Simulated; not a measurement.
## A self-consistent single point of the (001) slab of Te (cut from a parent of space group no. 152; 3 atoms in the cell) with the unnamed code

Computed with PBE, PAW files (plane waves; the unnamed code).

Input as run:

Input for the unnamed code:
```yaml
crystal:
  lattice:
    - [4.524047, 0.000000, 0.000000]
    - [-2.262024, 3.917940, 0.000000]
    - [0.000000, 0.000000, 13.933400]
  atoms:
    - { symbol: Te, position: [0.256700, 0.000000, 0.358850] }
    - { symbol: Te, position: [1.000000, 0.256700, 0.500000] }
    - { symbol: Te, position: [0.743300, 0.743300, 0.641150] }
kpoints:
  mp_grid: { grid: [5, 5, 1] }
hamiltonian:
  xc: pbe
  pseudopotentials: { paw: { folder: ./paw }, kind: paw }
scf:
  occupations: { method: gaussian, width: 0.2 }
output:
  forces: true
  eigenvalues: true
  stress: true
```

Log, with long lists cut:

```
WARN basis.ecutwfc = 420 eV, the default
WARN dft: RAYON_NUM_THREADS=1 ignored (pool sized by the plan → 1); use --threads N
Pseudopotentials: kind: paw
Pseudopotential: Te, paw, valence charge 16
Crystal: 3 atoms, lattice volume = 246.969 Å³
Basis set: ecut = 420 eV, 4829 PW (Γ), exchange–correlation on 64×64×192 points (8 copies of the dense FFT grid, shifted against one another)
Bands: 29, of which v1, the nominal top of the filled ones, is band 24 counted from 1 (23 counted from 0)
Symmetry: 2 space group operations
Space group: C2 (ITA 5), of the structure as read, at distance tolerance 6.3e-5 Å
k-points: 9 of 25 (time reversal used)
Initial density: superposition of atomic densities (neutral atoms: chi_scale 0, normalization atom)
Initial wavefunctions: pseudopotential atomic-orbital guess
Eigensolver: davidson
Functional: x = pbe(κ = 0.804, μ = 0.2195149727645171), c = pbe(β = 0.06672455060314922)
iter 1 solved again at ethr=2.43e-3 eV; its pass at ethr=3.10e-3 eV (dr2=1.16e0 eV) is discarded
SCF iter   1: F=—  HF=-20939.461193 eV  |F-HF|=—  |Δ(HF+E_count)|=         —  Δρ=1.40e-2  dr2=1.14e0  ethr=2.43e-3  ⟨swp⟩=1.0  Hψ=1676  notcnv=0
all-band conjugate gradients solve this SCF's bands
preconditioner: auto → LDOS
SCF iter   2: F=—  HF=-20939.683109 eV  |F-HF|=—  |Δ(HF+E_count)|=   2.22e-1  Δρ=1.38e-2  dr2=2.27e0  ethr=2.37e-3  ⟨swp⟩=5.3  Hψ=695  notcnv=0  defer=3
SCF iter   3: F=—  HF=-20939.239870 eV  |F-HF|=—  |Δ(HF+E_count)|=   4.43e-1  Δρ=1.95e-3  dr2=8.41e-3  ethr=2.37e-3  ⟨swp⟩=4.0  Hψ=500  notcnv=0  defer=1
SCF iter   4: F=—  HF=-20939.242387 eV  |F-HF|=—  |Δ(HF+E_count)|=   2.52e-3  Δρ=7.22e-4  dr2=1.73e-3  ethr=1.75e-5  ⟨swp⟩=2.4  Hψ=451  notcnv=0
SCF iter   5: F=—  HF=-20939.242228 eV  |F-HF|=—  |Δ(HF+E_count)|=   1.59e-4  Δρ=1.89e-4  dr2=6.70e-5  ethr=3.60e-6  ⟨swp⟩=2.0  Hψ=433  notcnv=0
SCF iter   6: F=—  HF=-20939.242388 eV  |F-HF|=—  |Δ(HF+E_count)|=   1.60e-4  Δρ=4.79e-5  dr2=4.02e-6  ethr=1.40e-7  ⟨swp⟩=3.0  Hψ=481  notcnv=0
SCF iter   7: F=—  HF=-20939.242394 eV  |F-HF|=—  |Δ(HF+E_count)|=   5.73e-6  Δρ=1.25e-5  dr2=4.22e-7  ethr=8.37e-9  ⟨swp⟩=2.0  Hψ=478  notcnv=0
SCF iter   8: F=-20939.242394 eV  HF=-20939.242394 eV  |F-HF|=3.09e-8  |Δ(HF+E_count)|=   1.03e-7  Δρ=3.22e-6  dr2=1.54e-8  ethr=2.08e-10  ⟨swp⟩=11.9  Hψ=1443  notcnv=0
SCF 1 converged in 8 iterations: F = -20939.242394 eV  dr2 = 1.54e-8
SCF converged after 8 iterations
Free energy (F): -20939.242394 eV
Harris-Foulkes:  -20939.242394 eV  (|F-HF|=3.09e-8)
Internal energy: -20939.225018 eV  (E = F + TS)
E sigma→0 (E₀):  -20939.233706 eV
Entropy (-TS):   -0.017376 eV (-5.792 meV/atom)
Fermi energy:    0.360010 eV
--- Per-component energies (eV) ---
  E_band       = -1171.166606
  E_kinetic    = 509.745644
  E_local      = -14657.518253  (includes V_loc(G=0)·N_el)
  E_nonlocal   = 193.482557
  E_hartree    = 7130.762675
  E_xc         = -364.278261
  E_vxc        = -301.132866  (∫ρ·V_xc dr)
  E_paw        = -14007.551741  (= ΣΔE_a)
  E_vpaw       = -1177.275767  (= ΣTr[D̂ρ^β])
  E_aug_tail   = 0.000265  (compensation charges beyond the density's cutoff)
  E_ewald      = 256.132097
  E_smearing   = -0.017376  (= −TS)
  E_closure    = -0.000000  (closes the sum)
  Σ components = -20939.242394   (vs F -20939.242394, Δ=0.00e0)
--- Forces (eV/Å), atoms counted from 1 ---
  atom   1  Te     0.23430303     0.15333682     0.62315779
  atom   2  Te     0.01564400    -0.02709619     0.00000000
  atom   3  Te    -0.24994508    -0.12624400    -0.62315779
  max |Σ_I F_I| component: 3.38e-6 eV/Å
--- Stress (GPa, compression-positive) ---
       -1.666914      -0.336642      -0.617674
       -0.336642      -1.278194      -0.356614
       -0.617674      -0.356614      -1.589110
  P = ⅓ Tr σ = -1.5114 GPa (-15.114 kbar)
  The stress holds the Pulay correction. Without it, at fixed plane waves, as pw.x and ABINIT print it: P = -1.5213 GPa
--- Band table (eV; the first three rows and the last of 9) ---
  k-point 0: bands = ["-37.2892", "-37.2867", "-37.2724", "-37.2457", "-37.2429", "-36.0193", "-36.0169", "-36.0061", "-36.0059", "-35.8944", "-35.8943", "-35.8221", "-35.8221", "-35.8013", "-35.8007", "-12.2805", "-10.0928", "-8.3200", "-2.4960", [...]
  k-point 1: bands = ["-37.2891", "-37.2865", "-37.2724", "-37.2457", "-37.2428", "-36.0194", "-36.0169", "-36.0061", "-36.0059", "-35.8942", "-35.8942", "-35.8221", "-35.8219", "-35.8013", "-35.8008", "-12.0714", "-9.9715", "-8.5519", "-2.9750", [...]
  k-point 2: bands = ["-37.2889", "-37.2864", "-37.2724", "-37.2456", "-37.2425", "-36.0197", "-36.0171", "-36.0061", "-36.0057", "-35.8940", "-35.8940", "-35.8222", "-35.8217", "-35.8012", "-35.8008", "-11.6284", "-9.7686", "-9.0624", "-3.6897", [...]
  k-point 8: bands = ["-37.2890", "-37.2865", "-37.2723", "-37.2453", "-37.2426", "-36.0199", "-36.0170", "-36.0058", "-36.0056", "-35.8943", "-35.8942", "-35.8218", "-35.8217", "-35.8011", "-35.8007", "-11.5542", "-9.8112", "-8.9398", "-3.5410", [...]
```

The run converged in 8 iterations.

The starting cell comes from a database of computed structures (which also holds hypothetical and non-ambient phases and stackings), without a prior relaxation at this level. The slab is cut from that crystal, and its faces are unrelaxed. Its lattice was rescaled in the plane by a random factor within 2.5 % of one. Spin-orbit coupling is off. Spin polarisation is off, though cut faces can carry moments.
